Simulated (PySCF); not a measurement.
Gas-phase reaction: H2Te + C2H4 → Te(CH3)2

Energies from PySCF, thermal terms from the rigid-rotor harmonic-oscillator model, ideal gas at 1 bar. † marks an energy on the PBE0/def2-TZVP geometry and frequencies. All species are closed-shell singlets. B3LYP is the form with VWN-RPA correlation. Te: scalar-relativistic def2 core potential, no spin-orbit coupling. The harmonic model lacks anharmonicity and excited electronic states, which grow with temperature; levels with a mode under 35 cm⁻¹ are left out. Soft modes under 120 cm⁻¹ make the harmonic entropy rough for Te(CH3)2.

```json
[
 {"level": "B3LYP/def2-TZVP†", "ΔE electronic, kJ": "-100", "ΔH°(298 K), kJ": "-77", "ΔS°(298 K), J/K": "-133", "ΔG°(2500 K), kJ": "230"},
 {"level": "HF/def2-TZVP†", "ΔE electronic, kJ": "-83", "ΔH°(298 K), kJ": "-60", "ΔS°(298 K), J/K": "-133", "ΔG°(2500 K), kJ": "246"},
 {"level": "M06-2X/def2-TZVP†", "ΔE electronic, kJ": "-128", "ΔH°(298 K), kJ": "-105", "ΔS°(298 K), J/K": "-133", "ΔG°(2500 K), kJ": "202"},
 {"level": "PBE/def2-TZVP†", "ΔE electronic, kJ": "-120", "ΔH°(298 K), kJ": "-97", "ΔS°(298 K), J/K": "-133", "ΔG°(2500 K), kJ": "210"},
 {"level": "PBE0/def2-QZVP†", "ΔE electronic, kJ": "-127", "ΔH°(298 K), kJ": "-104", "ΔS°(298 K), J/K": "-133", "ΔG°(2500 K), kJ": "203"},
 {"level": "PBE0/def2-SVP†", "ΔE electronic, kJ": "-119", "ΔH°(298 K), kJ": "-96", "ΔS°(298 K), J/K": "-133", "ΔG°(2500 K), kJ": "211"},
 {"level": "r2SCAN/def2-TZVP†", "ΔE electronic, kJ": "-125", "ΔH°(298 K), kJ": "-102", "ΔS°(298 K), J/K": "-133", "ΔG°(2500 K), kJ": "205"},
 {"level": "ωB97X-V/def2-TZVP†", "ΔE electronic, kJ": "-126", "ΔH°(298 K), kJ": "-103", "ΔS°(298 K), J/K": "-133", "ΔG°(2500 K), kJ": "204"}
]
```
ΔH° is lowest at M06-2X/def2-TZVP† and highest at HF/def2-TZVP†. No reference value is set beside these.
